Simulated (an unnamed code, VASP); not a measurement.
# HfTe in two plane-wave programs

One calculation is typed for both programs; each brings its own data sets. How far apart do they land? The cell is generated by rule, not measured, and may not be a known phase. The cell is taken from a series of runs on this material, whose earlier steps may have relaxed, scaled, displaced or heated it; both programs get it as it stands.

Main program and level: unnamed code; plane waves, with VASP 6.6.1 beside it; PBE.

The structure was built from a prototype and need not be the compound's stable phase.

## (1) Starting point

It takes space group Fm-3m (No. 225, cubic). Conventional cell: a = 5.832 Å, b = 5.832 Å, c = 5.832 Å, α = 90.00°, β = 90.00°, γ = 90.00°. Nearest to Hf lie 6 Te at 2.92 Å. Nearest to Te lie 6 Hf at 2.92 Å. Farther neighbours and most contacts between anions are not listed.

## (2) the unnamed code: zone-centre phonons, PBE

The unnamed code runs on its default PAW (the set named soft_2) files.

Second derivatives magnify differences that forces hide, and they need a tight electronic threshold.

File input.yaml:

```yaml
crystal:
  lattice:
    - [0.0, 2.9159787789, 2.9159787789]
    - [2.9159787789, 0.0, 2.9159787789]
    - [2.9159787789, 2.9159787789, 0.0]
  atoms:
    - { symbol: Hf, position: [0.0, 0.0, 0.0] }
    - { symbol: Te, position: [0.5, 0.5, 0.5] }
kpoints:
  mp_grid: { grid: [12, 12, 12] }
hamiltonian:
  xc: pbe
scf:
  occupations: { method: methfessel_paxton, width: 0.2 }
output:
  eigenvalues: true
phonons:
  method: dfpt
  qmesh: [2, 2, 2]
  temperatures: { t_max: 1000, t_step: 50 }
  qpath:
    path:
      - [[0.0, 0.0, 0.0], [0.5, 0.0, 0.5], [0.625, 0.25, 0.625]]
      - [[0.375, 0.375, 0.75], [0.0, 0.0, 0.0], [0.5, 0.5, 0.5], [0.5, 0.25, 0.75], [0.5, 0.0, 0.5]]
    npoints: 10
```

The run is started by

```bash
> dft run input.yaml --threads 8 --pin off --max-ram 14336MiB --backend cpu --events-out ev --progress --plain --runs-dir out
```

Numbers of over 12 decimals in the logs are rounded to 6 here.

Output:

```text
Engine: dft, aarch64-unknown-linux-gnu
Pseudopotentials: kind: paw
Pseudopotential: Hf, paw, valence charge 26, recommended cutoff 420 eV (normal), Hf.paw
Pseudopotential: Te, paw, valence charge 16, recommended cutoff 420 eV (normal), Te.paw
Functional definition: PBE
  parameter kappa = 0.804
  parameter beta = 0.066725
  exchange = pbe_x(kappa = kappa, mu = beta*pi^2/3)
  correlation = pbe_c(beta = beta)
Crystal: 2 atoms, lattice volume = 49.589 Å³
Basis set: ecut = 420 eV, 941 PW (Γ), exchange–correlation on 60×60×60 points (8 copies of the dense FFT grid, shifted against one another)
Bands: 26, of which v1, the nominal top of the filled ones, is band 21 counted from 1 (20 counted from 0)
Symmetry: 48 space group operations
k-points: 72 of 1728
Non-local potential: Hf, projectors of the file, l = 0: 3, l = 1: 2, l = 2: 2, l = 3: 3
Non-local potential: Te, projectors of the file, l = 0: 2, l = 1: 2, l = 2: 2, l = 3: 2
PAW form: soft (Blöchl's): semilocal exchange-correlation on the pseudo side does not see the compensation charge
PAW one-centre angular grid: Hf, 590 points (default); XC on 64 Gauss nodes
PAW one-centre angular grid: Te, 590 points (default); XC on 64 Gauss nodes
Initial density: superposition of atomic densities (neutral atoms: chi_scale 0, normalization atom), corrected by the library's trained network
Initial wavefunctions: pseudopotential atomic-orbital guess
Functional: x = pbe(κ = 0.804, μ = 0.219515), c = pbe(β = 0.066725)
SCF iter   1: F=—  HF=-22701.622336 eV  |F-HF|=—  |Δ(HF+E_count)|=         —  Δρ=2.69e-3  dr2=5.54e-3  ethr=1.77e-3  ⟨swp⟩=5.0  Hψ=7136  notcnv=0
preconditioner: auto → Kerker (q_TF=auto, 2.654 Å⁻¹)  [metal: Δε(μ)=0.034 eV  Ē_g=12.170 eV  σ=0.200 eV  W_gap=0.14  n_scr=14 (ndim 8)  ℏωp=25.8 eV  f_vac=0.000  D(μ)=1.68/eV (n_scr^D=14)]
SCF iter   2: F=—  HF=-22701.621415 eV  |F-HF|=—  |Δ(HF+E_count)|=   9.22e-4  S|Δr|=    0.00e0  Δρ=1.62e-3  dr2=2.12e-3  ethr=1.32e-5  ⟨swp⟩=2.0  Hψ=3348  notcnv=0
SCF iter   3: F=—  HF=-22701.621051 eV  |F-HF|=—  |Δ(HF+E_count)|=   3.64e-4  S|Δr|=    0.00e0  Δρ=2.87e-4  dr2=5.76e-5  ethr=5.04e-6  ⟨swp⟩=2.0  Hψ=2234  notcnv=0
SCF iter   4: F=—  HF=-22701.621047 eV  |F-HF|=—  |Δ(HF+E_count)|=   3.82e-6  S|Δr|=    0.00e0  Δρ=9.13e-5  dr2=6.24e-6  ethr=1.37e-7  ⟨swp⟩=2.1  Hψ=2918  notcnv=0
SCF iter   5: F=—  HF=-22701.621052 eV  |F-HF|=—  |Δ(HF+E_count)|=   4.88e-6  S|Δr|=    0.00e0  Δρ=6.04e-5  dr2=2.37e-6  ethr=1.48e-8  ⟨swp⟩=2.1  Hψ=3101  notcnv=0
SCF iter   6: F=—  HF=-22701.621049 eV  |F-HF|=—  |Δ(HF+E_count)|=   2.35e-6  S|Δr|=    0.00e0  Δρ=2.78e-5  dr2=4.06e-7  ethr=5.65e-9  ⟨swp⟩=2.1  Hψ=3419  notcnv=0
SCF iter   7: F=—  HF=-22701.621050 eV  |F-HF|=—  |Δ(HF+E_count)|=   1.42e-7  S|Δr|=    0.00e0  Δρ=7.30e-6  dr2=2.82e-8  ethr=9.67e-10  ⟨swp⟩=2.0  Hψ=3399  notcnv=0
SCF iter   8: F=—  HF=-22701.621050 eV  |F-HF|=—  |Δ(HF+E_count)|=   2.85e-9  S|Δr|=    0.00e0  Δρ=2.76e-6  dr2=3.18e-9  ethr=6.72e-11  ⟨swp⟩=2.0  Hψ=3407  notcnv=0
SCF iter   9: F=—  HF=-22701.621050 eV  |F-HF|=—  |Δ(HF+E_count)|=   3.21e-9  S|Δr|=    0.00e0  Δρ=9.63e-7  dr2=4.66e-10  ethr=7.56e-12  ⟨swp⟩=2.0  Hψ=3407  notcnv=0
SCF iter  10: F=—  HF=-22701.621050 eV  |F-HF|=—  |Δ(HF+E_count)|=  2.91e-11  S|Δr|=    0.00e0  Δρ=1.91e-7  dr2=1.21e-11  ethr=1.11e-12  ⟨swp⟩=2.0  Hψ=3339  notcnv=0
SCF iter  11: F=-22701.621050 eV  HF=-22701.621050 eV  |F-HF|=3.64e-12  |Δ(HF+E_count)|=  1.46e-11  S|Δr|=    0.00e0  Δρ=3.08e-8  dr2=2.73e-13  ethr=1.00e-12  ⟨swp⟩=5.8  Hψ=8356  notcnv=0
SCF 1 converged in 11 iterations: F = -22701.621050 eV  dr2 = 2.73e-13
  greatest PAW one-centre occupation: 0.998 electrons in one spin orbital (limit 2), on the Hf atom at site 0 (counted from 0), in its partial waves of l = 3
Initial density: read from a saved state, or passed on in memory by an earlier SCF of this step, an earlier step, the calling program or the single point that the run made first
iter 1 solved again at ethr=1.43e-8 eV; its pass at ethr=3.10e-3 eV (dr2=6.03e-6 eV) is discarded
SCF iter   1: F=—  HF=-22701.621051 eV  |F-HF|=—  |Δ(HF+E_count)|=         —  Δρ=2.16e-7  dr2=2.04e-11  ethr=1.43e-8  ⟨swp⟩=4.0  Hψ=13303  notcnv=0
eigensolver tolerance schedule: the retry pair's looser diagonalisation over-reported the residual by 294720.82 of it (diagonalisation noise at an unbounded share of the residual, at the tolerance the schedule requests for it); recorded, not acted on — ethr = c·dr2/N_el stays at c = 1.0e-1
preconditioner: auto → Kerker (q_TF=auto, 2.654 Å⁻¹)  [metal: Δε(μ)=0.039 eV  Ē_g=12.172 eV  σ=0.200 eV  W_gap=0.16  n_scr=14 (ndim 8)  ℏωp=25.8 eV  f_vac=0.000  D(μ)=1.70/eV (n_scr^D=14)]
SCF iter   2: F=—  HF=-22701.621050 eV  |F-HF|=—  |Δ(HF+E_count)|=   1.90e-6  S|Δr|=    0.00e0  Δρ=8.76e-8  dr2=3.09e-12  ethr=1.00e-12  ⟨swp⟩=3.9  Hψ=9484  notcnv=0
SCF iter   3: F=-22701.621050 eV  HF=-22701.621050 eV  |F-HF|=7.28e-12  |Δ(HF+E_count)|=    0.00e0  S|Δr|=    0.00e0  Δρ=6.62e-8  dr2=2.05e-12  ethr=1.00e-12  ⟨swp⟩=2.0  Hψ=4420  notcnv=0
SCF 2 converged in 3 iterations: F = -22701.621050 eV  dr2 = 2.05e-12
phonons: the bands overlap, so this run is a metal and interpolates without the dipole-dipole term. If the crystal is really an insulator or semiconductor, its LO-TO splitting is missing
NSCF: frozen V_eff on 72 k-points
NSCF: frozen V_eff on 163 k-points
DFPT response loops at q = (0, 0, 0) (fractional): preconditioner auto → Kerker (q_TF=auto, 2.654 Å⁻¹) (partly filled bands, converged f_vac=0.000); β = 1.00, the filter's whole step (`scf.mixing.beta` (0.50) is not read by the response loops under this deck's `scf.mixing.preconditioner`; to damp them name `kerker` or `kerker_dos`, under which they read `scf.mixing.beta`, and type it under 1.00, their step now; both keys bind the ground state too); Broyden in place of MSR1
NSCF: frozen V_eff on 952 k-points
DFPT response loops at q = (0, 0, -0.5) (fractional): mixed as the last ones told, above
NSCF: frozen V_eff on 560 k-points
DFPT response loops at q = (0, -0.5, -0.5) (fractional): mixed as the last ones told, above
SCF converged after 11 iterations
Stability not checked: this state was not tested for a lower state beside it, because cold or Methfessel-Paxton smearing, or corrected tetrahedra, fill the levels in a way that the test cannot read (fill_not_monotonic; see scf.lower_state_search)
Free energy (F): -22701.621050 eV
Harris-Foulkes:  -22701.621050 eV  (|F-HF|=3.64e-12)
Internal energy: -22701.623514 eV  (E = F + TS)
E sigma→0 (E₀):  -22701.621666 eV
Entropy (-TS):   0.002464 eV (1.232 meV/atom)
Fermi energy:    16.771385 eV
--- Per-component energies (eV) ---
  E_band       = -242.489787
  E_kinetic    = 605.103316
  E_local      = -6719.860679  (includes V_loc(G=0)·N_el)
  E_nonlocal   = -1554.927423
  E_hartree    = 3375.908930
  E_xc         = -423.982002
  E_vxc        = -370.293966  (∫ρ·V_xc dr)
  E_paw        = -11589.224275  (= ΣΔE_a)
  E_vpaw       = 1045.671282  (= ΣTr[D̂ρ^β])
  E_aug_tail   = -0.000166  (compensation charges beyond the density's cutoff)
  E_ewald      = -6394.641216
  E_smearing   = 0.002464  (= −TS)
  E_closure    = 0.000000  (closes the sum)
  Σ components = -22701.621050   (vs F -22701.621050, Δ=0.00e0)
--- Band table (eV; the first three rows and the last of 72) ---
  k-point 0: bands = [... 17 lower, 14.6161, 14.6161, 14.6161, 15.7511, 15.7511, 15.7511, 16.3144, 16.3144, ... 1 higher]
  k-point 1: bands = [... 17 lower, 13.8327, 14.1741, 14.1741, 15.8924, 15.8924, 16.0134, 16.8299, 16.8299, ... 1 higher]
  k-point 2: bands = [... 17 lower, 12.5537, 13.4823, 13.4823, 16.1680, 16.1680, 16.2125, 17.8740, 17.8740, ... 1 higher]
  k-point 71: bands = [... 17 lower, 11.3131, 11.3604, 11.3604, 16.9163, 17.0451, 17.0451, 18.5854, 18.9089, ... 1 higher]
--- Phonons (Γ-DFPT): 2 representative perturbations + reference (Σ response iterations 6) ---
  ASR residual: 2.403e-5 → 0.000e0 eV/Å²; symmetrization residual: 3.290e-5 eV/Å²
  ASR residual per site (eV/Å²): 2.40e-5 6.66e-6
  Γ frequencies (cm⁻¹): 0.00 0.00 0.00 124.66 124.66 124.66
--- Phonons (arbitrary-q DFPT): 3 irreducible q on the 2×2×2 mesh ---
  q = [0.0000, 0.0000, 0.0000] (star 1, of the zone-centre solve; hermiticity 1.55e-5, symmetrization 8.51e-12): -0.00 -0.00 0.00 124.66 124.66 124.66
  q = [0.0000, 0.0000, -0.5000] (star 4, 2 solved perturbations on 476 of 1728 k-point pairs; hermiticity 2.34e-13, symmetrization 1.45e-12): -21.20 76.10 76.10 132.81 132.81 148.67
  q = [0.0000, -0.5000, -0.5000] (star 3, 4 solved perturbations in 886 linear systems a pass and spin channel, the states on 280 of 1728 k-point pairs; hermiticity 7.28e-6, symmetrization 1.88e-12): -98.28 -63.04 -63.04 143.70 143.70 152.80
  sum rule: each row above includes the acoustic sum rule's correction from the zone centre's row sums; it moved no ω² by more than (0.19 cm⁻¹)²
  mesh force constants: q→R imaginary residual 6.32e-17; ASR residual 2.403e-5 → 0.000e0 eV/Å²; symmetrization residual 2.665e-15 eV/Å²
  interpolated dispersion: 62 rows × 6 modes
  density of states and harmonic sums: on the 18×18×18 q-mesh, interpolated from the force constants of a 2×2×2 supercell (no non-analytic term)
  largest difference from the sums on the solved wave vectors: F 1.46e-1 eV, S 1.82e-4 and C_V 4.36e-5 eV/K
  zero-point energy: 0.030271 eV/cell   skipped modes (ω ≤ 0): 306, of them read as no rigid motion or as one in doubt: 303 (1.581e0 modes/cell left out, lowest -98.28 cm⁻¹)   left out of the sums: 2.64e-1 of the cell's modes: C_V's classical limit lies that fraction below 3 k_B per atom; for a crystal, a wire or a layer, F and S can be off by more, and a phonons.interpolated_qmesh denser along its periods is the remedy for the sampling
```

Run time: 43 s. Hardware: 8 threads of Arm Neoverse V2, shared host; peak memory 1.8 GiB.

[end of part 1 of 2]

[Lines on the potential files, build, host, timing and source positions are cut from VASP's logs without a mark.]

[Logs are printed without paths, hosts, clocks, repeated set-up lines and the standing remarks that a program may print on its own settings, such as how far it seeks lower states.]

[Hosts, paths, dates, database ids (printed as entryN), source tags and the programs' standing remarks are cut or masked in the printed files.]

[VASP runs that did not converge can be left out without a line of their own.]
